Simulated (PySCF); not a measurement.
Gas-phase reaction: SnHCl3 + H2 → SnH3Cl + Cl2

Energies from PySCF (xtb for GFN2), thermal terms from the rigid-rotor harmonic-oscillator model, ideal gas at 1 bar. † marks an energy on the PBE0/def2-TZVP geometry and frequencies; other levels use their own. MP2 and CCSD(T) freeze the core. All species are closed-shell singlets. Sn: scalar-relativistic def2 core potential, no spin-orbit coupling. SnHCl3, SnH3Cl: computed as isolated molecules; such fragments, hydroxides, amides, oligomers or adducts are transient or little studied in the gas. MP2 isn't extrapolated to the basis-set limit; its ΔH°(298 K) is 356.6 kJ in def2-SVP and 346.9 kJ in def2-TZVPP. CCSD(T) isn't extrapolated to the basis-set limit; its ΔH°(298 K) is 332.6 kJ in def2-SVP and 323.4 kJ in def2-TZVPP. The harmonic model lacks anharmonicity and excited electronic states, which grow with temperature; levels with a mode under 35 cm⁻¹ are left out. Soft modes under 120 cm⁻¹ make the harmonic entropy rough for SnHCl3.

ΔH° and ΔS° at 298 K: BLYP/def2-TZVP† 304 kJ, 23 J/K; CCSD(T)/def2-SVP† 333 kJ, 23 J/K; CCSD(T)/def2-TZVPP† 323 kJ, 23 J/K; GFN2-xTB 220 kJ, 14 J/K; MP2/def2-TZVPP† 347 kJ, 23 J/K.

Question: With the heat capacities included, give log10 K (1 bar) at 500, 1000, 1200, 1600, 1800 K from BLYP/def2-TZVP†, CCSD(T)/def2-SVP†, CCSD(T)/def2-TZVPP†, GFN2-xTB, MP2/def2-TZVPP†.

Answer: 
```csv
T (K),BLYP/def2-TZVP†,CCSD(T)/def2-SVP†,CCSD(T)/def2-TZVPP†,GFN2-xTB,MP2/def2-TZVPP†
500,-30.6,-33.7,-32.7,-22.4,-35.2
1000,-15.0,-16.5,-16.1,-11.1,-17.3
1200,-12.4,-13.7,-13.3,-9.3,-14.3
1600,-9.2,-10.2,-9.9,-7.0,-10.6
1800,-8.1,-9.0,-8.7,-6.2,-9.4
```
